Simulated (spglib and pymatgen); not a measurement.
```cif
data_Rb8Sb8
_chemical_formula_sum 'Rb8 Sb8'
_space_group_name_H-M_alt 'P21/c'
_space_group_IT_number 14
_space_group_name_Hall '-P 2ybc'
_cell_length_a 7.46035
_cell_length_b 7.22173
_cell_length_c 13.96463
_cell_angle_alpha 90.000
_cell_angle_beta 114.106
_cell_angle_gamma 90.000
loop_
_space_group_symop_operation_xyz
  'x, y, z'
  '-x, -y, -z'
  '-x, y+1/2, -z+1/2'
  'x, -y+1/2, z+1/2'
loop_
_atom_site_label
_atom_site_type_symbol
_atom_site_symmetry_multiplicity
_atom_site_Wyckoff_symbol
_atom_site_fract_x
_atom_site_fract_y
_atom_site_fract_z
_atom_site_occupancy
Rb1 Rb 4 e 0.25489 0.16955 0.46858 1
Rb2 Rb 4 e 0.28558 0.90248 0.16780 1
Sb1 Sb 4 e 0.83182 0.16990 0.12944 1
Sb2 Sb 4 e 0.17099 0.40377 0.21631 1
```

Task: Decompose the zone-centre vibrations into irreducible representations and say which are IR or Raman active.

Result: Point group 2/m, 16 atoms in the primitive cell, 48 modes. Γ = 12Ag + 12Bg + 12Au + 12Bu. Acoustic: Au + 2Bu. IR active: 11Au + 10Bu. Raman active: 12Ag + 12Bg. Silent: none. (Labels as in phonopy's character tables, standard setting.)

Structure: Materials Project mp-10487, relaxed with DFT. Analysis: spglib and pymatgen, 0.01 Å.
